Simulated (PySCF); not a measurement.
Gas-phase reaction: HBNH + NH + HCl + BCl3 → 2 BCl2NH2

Method: PySCF energies plus ideal-gas RRHO corrections (1 bar). † marks an energy on the PBE0/def2-TZVP geometry and frequencies; other levels use their own. MP2 and CCSD(T) freeze the core. 6-31G* has spherical d functions here. Open shells (unrestricted): NH (multiplicity 3); the rest are closed-shell singlets. HBNH, BCl2NH2: computed as isolated molecules; such fragments, hydroxides, amides, oligomers or adducts are transient or little studied in the gas. MP2 isn't extrapolated to the basis-set limit; its ΔH°(298 K) is -731.5 kJ in def2-SVP and -746.2 kJ in def2-TZVPP. CCSD(T) isn't extrapolated to the basis-set limit; its ΔH°(298 K) is -697.1 kJ in def2-SVP and -709.5 kJ in def2-TZVPP. The harmonic model lacks anharmonicity and excited electronic states, which grow with temperature; levels with a mode under 35 cm⁻¹ are left out. Internal rotation in BCl2NH2 is treated as a harmonic vibration of one conformer, which makes the entropy rough.

ΔH° and ΔS° at 298 K: CCSD(T)/def2-SVP† -697 kJ, -279 J/K; HF/6-31G* -574 kJ, -279 J/K; HF/def2-TZVP† -560 kJ, -279 J/K; M06-2X/def2-TZVP† -745 kJ, -279 J/K; MP2/def2-TZVPP† -746 kJ, -279 J/K; PBE0/def2-QZVP† -743 kJ, -279 J/K.

Task: With the heat capacities included, give log10 K (1 bar) at 800, 1000, 1400, 1800, 2500 K from CCSD(T)/def2-SVP†, HF/6-31G*, HF/def2-TZVP†, M06-2X/def2-TZVP†, MP2/def2-TZVPP†, PBE0/def2-QZVP†.

Result: 
| T (K) | CCSD(T)/def2-SVP† | HF/6-31G* | HF/def2-TZVP† | M06-2X/def2-TZVP† | MP2/def2-TZVPP† | PBE0/def2-QZVP† |
|---|---|---|---|---|---|---|
| 800 | 30.7 | 22.6 | 21.8 | 33.8 | 33.9 | 33.7 |
| 1000 | 21.6 | 15.1 | 14.4 | 24.1 | 24.1 | 24.0 |
| 1400 | 11.2 | 6.5 | 6.1 | 12.9 | 13.0 | 12.9 |
| 1800 | 5.4 | 1.8 | 1.5 | 6.8 | 6.8 | 6.8 |
| 2500 | -0.1 | -2.8 | -3.0 | 0.9 | 0.9 | 0.8 |
